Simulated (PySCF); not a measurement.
Mean polarisability (bohr³) of eight silicon and germanium compounds: PBE beside PBE0, computed with PySCF for isolated molecules in the bases named; differences from unrounded values. The eight are the first of their class met in an unordered collection, after screening for sound electronic states; none was chosen by its value. Each molecule has one DFT geometry for both levels.

| molecule | basis | PBE0 | PBE | difference |
|---|---|---|---|---|
| C2H3ClO2Si, SMILES Cl[SiH]1OC=CO1 | def2-TZVP | 59.2 | 61.6 | 2.4 |
| SiCl2Br2, SMILES Cl[Si](Cl)(Br)Br | def2-TZVP | 83.8 | 86.6 | 2.8 |
| CH8GeOSi, SMILES O[CH2][GeH2][SiH3] | def2-TZVP | 80.5 | 83.8 | 3.3 |
| GeH7NOSi, SMILES N[SiH2][O][GeH3] | def2-TZVP | 66.0 | 69.4 | 3.4 |
| C₃H₉NSi, SMILES NC/C=C/[SiH3] | def2-TZVP | 75.6 | 78.9 | 3.4 |
| C2H8O2Si2, SMILES C1[SiH2]C[Si@H](O)O1 | def2-TZVP | 78.4 | 81.9 | 3.5 |
| Si(H)(OH)2(SMe) (CH₆O₂SSi), SMILES CS[SiH](O)O | def2-TZVP | 62.2 | 64.8 | 2.6 |
| Si(Me)(OH)(NH2)2 (CH8N2OSi), SMILES C[Si](N)(N)O | def2-TZVP | 55.6 | 58.4 | 2.8 |

PBE lies below PBE0 in 0 and above it in 8 of the eight; the mean signed difference is 3.0 and the largest 3.5 bohr³.
